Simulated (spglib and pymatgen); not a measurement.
## BaWN$_{3}$ structure problem

```yaml
crystal:
  lattice:
    - [7.64488, 0.00000, 0.00000]
    - [0.00000, 5.75732, 0.00000]
    - [-6.77556, 0.00000, 7.72831]
  atoms:
    - { symbol: Ba, position: [0.28952, 0.26205, 0.63032] }
    - { symbol: Ba, position: [0.71048, 0.73795, 0.36968] }
    - { symbol: Ba, position: [0.71048, 0.76205, 0.86968] }
    - { symbol: Ba, position: [0.28952, 0.23795, 0.13032] }
    - { symbol: W, position: [0.84159, 0.23608, 0.63790] }
    - { symbol: W, position: [0.15841, 0.76392, 0.36210] }
    - { symbol: W, position: [0.15841, 0.73608, 0.86210] }
    - { symbol: W, position: [0.84159, 0.26392, 0.13790] }
    - { symbol: N, position: [0.12432, 0.44161, 0.29269] }
    - { symbol: N, position: [0.87568, 0.55839, 0.70731] }
    - { symbol: N, position: [0.87568, 0.94161, 0.20731] }
    - { symbol: N, position: [0.12432, 0.05839, 0.79269] }
    - { symbol: N, position: [0.41769, 0.93515, 0.42943] }
    - { symbol: N, position: [0.58231, 0.06485, 0.57057] }
    - { symbol: N, position: [0.58231, 0.43515, 0.07057] }
    - { symbol: N, position: [0.41769, 0.56485, 0.92943] }
    - { symbol: N, position: [0.79381, 0.24707, 0.94368] }
    - { symbol: N, position: [0.20619, 0.75293, 0.05632] }
    - { symbol: N, position: [0.20619, 0.74707, 0.55632] }
    - { symbol: N, position: [0.79381, 0.25293, 0.44368] }
```

**Question.** Convert this structure to an XYZ file.

**Answer.** 
```xyz
20
Lattice="7.6449 0.0000 0.0000 0.0000 5.7573 0.0000 -6.7756 0.0000 7.7283" Properties=species:S:1:pos:R:3 pbc="T T T"
Ba    -2.0574     1.5087     4.8713
Ba     2.9267     4.2486     2.8570
Ba    -0.4610     4.3874     6.7212
Ba     1.3304     1.3700     1.0072
W      2.1117     1.3592     4.9299
W     -1.2424     4.3981     2.7984
W     -4.6302     4.2378     6.6626
W      5.4995     1.5195     1.0657
N     -1.0327     2.5425     2.2620
N      1.9020     3.2148     5.4663
N      5.2898     5.4212     1.6022
N     -4.4205     0.3362     6.1262
N      0.2836     5.3840     3.3188
N      0.5858     0.3734     4.4095
N      3.9735     2.5053     0.5454
N     -3.1042     3.2520     7.1829
N     -0.3254     1.4225     7.2930
N      1.1947     4.3349     0.4353
N     -2.1931     4.3011     4.2994
N      3.0624     1.4562     3.4289
```

The structure is the DFT-relaxed one (GGA, GGA+U or r2SCAN) of Materials Project entry mp-989622. Analysis: spglib and pymatgen, 0.01 Å.
